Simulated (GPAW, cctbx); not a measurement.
# How far are the atoms of NbZn3 from free atoms?

Question: by how much does bonding change the X-ray structure factors of NbZn3, how firmly does DFT give the change, and what does a routine refinement make of it?

The structure was built from the Cu3Au structure type, with a starting volume within about 10 % of a database entry's, and then relaxed; it need not be the stable form. All numbers below are calculated.

**1. Find the equilibrium geometry**

The density hangs on the geometry, so cell and atoms are relaxed first, with the symmetry held. The cutoff is set higher than for the density because stress converges slowly with plane waves.

Settings: GPAW 26.7.0, PBE, 570 eV, 5×5×5 k-points, Fermi–Dirac width 0.1 eV, BFGS to 0.03 eV/Å.

```text
cell
1.0
     3.890682010    0.000000000    0.000000000
     0.000000000    3.890682010    0.000000000
     0.000000000    0.000000000    3.890682010
Nb Zn
1 3
Direct
0.000000000 0.000000000 0.000000000
0.000000000 0.500000000 0.500000000
0.500000000 0.000000000 0.500000000
0.500000000 0.500000000 0.000000000
```

```console
$ OMP_NUM_THREADS=1 mpirun -n 4 gpaw python run.py > gpaw.log
```

```text
BFGS:    0      -14.560930        0.410979
BFGS:    1      -14.567745        0.355392
BFGS:    2      -14.588889        0.013485
cell  3.9331 3.9331 3.9331  90.00 90.00 90.00
volume 60.844 A^3, largest force 0.000 eV/A, largest stress 0.14 GPa
```

After 2 steps the volume has changed by +3.3 % and the energy by -0.028 eV; the largest stress left is 0.14 GPa. It took 31 s on 4 cores of Arm Neoverse N1 (shared host), peak memory 0.71 GiB.

Relaxed structure: Pm-3m (no. 221), a = 3.9331 Å, b = 3.9331 Å, c = 3.9331 Å, α = 90.00°, β = 90.00°, γ = 90.00°.

| atom | mult. | x | y | z |
| --- | --- | --- | --- | --- |
| Nb1 | 1 | 0 | 0 | 0 |
| Zn1 | 3 | 0 | 1/2 | 1/2 |

**2. The all-electron density**

X-rays see the whole electron density, so the PAW density is rebuilt with its core regions. Subtracting spherical free atoms from the same code cancels the cores and leaves the deformation density Δρ, the part due to bonding.

Settings: PBE, 450 eV, 6×6×6 k-points, Fermi–Dirac width 0.1 eV; primitive cell of 4 atoms.

```console
$ OMP_NUM_THREADS=1 mpirun -n 4 gpaw python run.py > gpaw.log
```

```text
|iter:   1|       0s |  -15.434492 | +0.26 |       |
|iter:   2|       0s |  -15.224706 | -1.78 | -1.23 |
|iter:   3|       1s |  -14.512721 | -1.18 | -1.27 |
...
|iter:   8|       5s |  -14.507470c| -6.21 | -3.95 |
|iter:   9|       6s |  -14.507474c| -6.44 | -4.21c|
|iter:  10|       6s |  -14.507474c| -8.65c| -5.19c|
```

```text
grid (40, 40, 40)  electrons 131.000  moved by bonding 0.963 e
deformation density beyond 0.5 A of the nuclei: max 0.042, min -0.173 e/A^3
atom        x       y       z   Voronoi charge  moment
Nb1    0.0000  0.0000  0.0000      0.167       0.00
Zn2    0.0000  0.5000  0.5000     -0.056       0.00
Zn3    0.5000  0.0000  0.5000     -0.056       0.00
Zn4    0.5000  0.5000  0.0000     -0.056       0.00
mean inner potential of superposed free atoms 22.100 V
total magnetic moment 0.000 muB
```

Deformation density in a plane through the shortest contact of the Nb atom at the origin, in 0.01 e/Å³ (clipped at ±99); x from -1.6 to 4.4 Å, y from 2.4 down to -2.4 Å:

```text
  0   3  -2  -6   .  -6  -2   3   0 -11 -16   . -16 -10   0   3
  1   4   2  -2  -4  -2   2   4   1  -6 -11  -5 -11  -6   1   4
  3   4   4   3   3   3   4   4   3   1   0   0   0   1   3   4
  4   3   2   0   1   0   1   3   4   4   3   4   3   4   4   3
  4   2  -6 -11  -5 -10  -6   1   4   2  -2  -3  -2   2   4   1
  3   0 -10 -16   . -16 -11   0   3  -2  -6   .  -6  -2   3   0
  3   1  -5   .   .   .  -5   1   3  -3   .   .   .  -3   4   0
  3   0 -10 -16   . -16 -11   0   3  -2  -6   .  -6  -2   3   0
  4   2  -6 -11  -5 -10  -6   1   4   2  -2  -3  -2   2   4   1
  4   3   2   0   1   0   1   3   4   4   3   4   3   4   4   3
  3   4   4   3   3   3   4   4   3   1   0   0   0   1   3   4
  1   4   2  -2  -4  -2   2   4   1  -6 -11  -5 -11  -6   1   4
  0   3  -2  -6   .  -6  -2   3   0 -11 -16   . -16 -10   0   3
```

Atoms in or within 0.15 Å of the plane: Nb (0.0, 0.0), Zn (2.8, 0.0) Å. Dots mark points within about 0.45 Å of a nucleus; large values next to them are atomic features.

Zn gains most (-0.06 e) and Nb loses most (+0.17 e), as electronegativity suggests. Along the shortest contact from the Nb atom at the map's origin, Nb–Zn at 2.78 Å, Δρ is +0.03 e/Å³ at the midpoint and highest, +0.04, 1.54 Å from Nb (points within 0.5 Å of a nucleus left out): little piles up between the atoms. At the midpoints of other shortest contacts it is +0.02 (Zn–Zn, 2.78 Å) e/Å³. Point values carry grid noise of about 0.01 e/Å³. The run needed 10 iterations, 17 s.

**3. From the density to structure factors**

The Fourier components of Δρ, added to those of the free atoms, give the static X-ray structure factors; the Mott–Bethe relation turns them into the Fourier components V of the potential that fast electrons feel.

```text
static structure factors of the conventional cell: F in electrons, V (Mott-Bethe) in volts
   h  k  l      d  |F| table  |F| free   |F| DFT   change   |V| free  |V| DFT  change %
   0  1  0  3.9331     9.175     9.142     9.192    0.050     2.165    2.107     -2.7
   0  1  1  2.7811     8.304     8.335     8.123   -0.212     1.553    1.676      7.9
   1  1  1  2.2708   101.964   101.631   101.106   -0.526    11.408   11.613      1.8
   0  2  0  1.9666    96.724    96.300    95.847   -0.453    10.110   10.242      1.3
   0  2  1  1.7589     7.107     7.237     7.278    0.040     0.877    0.868     -1.1
   1  2  1  1.6057     6.913     7.058     7.154    0.096     0.766    0.747     -2.4
   0  2  2  1.3906    81.537    81.271    81.350    0.079     7.244    7.233     -0.2
   1  2  2  1.3110     6.656     6.794     6.884    0.089     0.545    0.533     -2.1
   0  3  0  1.3110     6.656     6.794     6.760   -0.034     0.545    0.549      0.8
   0  3  1  1.2438     6.639     6.765     6.772    0.007     0.494    0.493     -0.2
   1  3  1  1.1859    73.648    73.525    73.596    0.071     6.089    6.082     -0.1
   2  2  2  1.1354    71.449    71.353    71.497    0.144     5.793    5.779     -0.2
   0  3  2  1.0908     6.687     6.762     6.757   -0.004     0.380    0.380      0.1
   1  3  2  1.0512     6.720     6.776     6.793    0.017     0.352    0.350     -0.4
```

The largest X-ray change is -0.53 e on 111, 0.5 % of |F|. For electrons V goes as (Z − F)/g², so a change of F counts against Z − F, which is small at low angle and wherever the atoms' terms cancel: |V| of 011 moves by +7.9 % (1.55 to 1.68 V) against -2.5 % in |F|. The tabulated Hartree–Fock atoms differ from the free DFT atoms by up to 0.42 e, so the choice of reference atom matters too.

**4. Convergence**

Cutoff and k-mesh: one is changed at a time, to find what the result needs.

| run | ΔF 111 (e) | ΔF 020 (e) | ΔF 011 (e) | q(Zn) (e) | moved (e) | time |
| --- | --- | --- | --- | --- | --- | --- |
| 450 eV 6×6×6 | -0.526 | -0.453 | -0.212 | -0.056 | 0.963 | 17 s |
| 250 eV 6×6×6 | -0.547 | -0.472 | -0.211 | -0.057 | 1.052 | 11 s |
| 350 eV 6×6×6 | -0.531 | -0.458 | -0.211 | -0.056 | 0.981 | 15 s |
| 750 eV 6×6×6 | -0.525 | -0.453 | -0.212 | -0.056 | 0.961 | 24 s |
| 450 eV 2×2×2 | -0.515 | -0.472 | -0.191 | -0.054 | 0.971 | 10 s |
| 450 eV 3×3×3 | -0.513 | -0.455 | -0.207 | -0.046 | 0.957 | 10 s |

Within 0.01 e of the base on all three: 350 eV 6×6×6 and 750 eV 6×6×6. The largest error, 0.021 e, comes with 250 eV 6×6×6. Times are from shared hosts.

**5. What a spherical-atom refinement makes of it**

Routine crystallography fits spherical atoms. To see the bias, intensities are simulated from tabulated atoms plus the DFT change ΔF, so that bonding alone can misfit (2800 reflections of the full sphere, merged to the counts below, to 0.45 Å, 0.5 % proportional noise plus counting noise, assumed isotropic U as listed, Δρ smeared by the mean U) and refined with cctbx over different ranges.

| range | data | R1 | GooF | U Nb1 (true 0.0027) | U Zn1 (true 0.0031) | largest shift (Å) | Δρ max, min (e/Å³) |
| --- | --- | --- | --- | --- | --- | --- | --- |
| all data | 101 | 0.0030 | 1.31 | 0.0027 | 0.0031 | 0.0000 | 0.17, -0.21 |
| low resolution, d > 0.84 | 22 | 0.0032 | 1.93 | 0.0026 | 0.0029 | 0.0000 | 0.11, -0.13 |
| high order, d < 0.75 | 71 | 0.0026 | 0.99 | 0.0027 | 0.0031 | 0.0000 | 0.11, -0.13 |
| occupancies free, d > 0.7 | 33 | 0.0035 | 1.90 | 0.0027 | 0.0031 | 0.0000 | 0.16, -0.22 |

With all data GooF is 1.31, so the misfit of spherical atoms stands above the noise; the top residual peak lies 1.97 Å from Zn and 1.97 Å from Zn. No U is off by more than 3 s.u. at low resolution. Symmetry fixes every coordinate, so the shifts are zero by construction. With Nb1 held at 1 and the scale free, the other occupancies refine to Zn1 1.000(0.002), within three s.u. of full.

**6. Answer**

Bonding moves 0.96 e in the primitive cell of NbZn3 and changes the structure factors of the conventional cell in the table above by at most 0.53 e (111, 0.5 %), and among reflections above 2 % of the strongest by up to 2.5 % (011). The shortest bond, Nb–Zn, has Δρ = +0.03 e/Å³ at its midpoint. Within 0.01 e of the base on all three: 350 eV 6×6×6 and 750 eV 6×6×6. The largest error, 0.021 e, comes with 250 eV 6×6×6. With all data GooF is 1.31, so the misfit of spherical atoms stands above the noise. Limits: static density, frozen cores, no spin–orbit coupling.

[Outputs are excerpts: Python notices, other lines and further rows are left out; steps that failed or that the build refused (PBEsol, TPSS) are not shown.]

[Logs are printed without paths, hosts, clocks, repeated set-up lines and the standing remarks that a program may print on its own settings, such as how far it seeks lower states.]
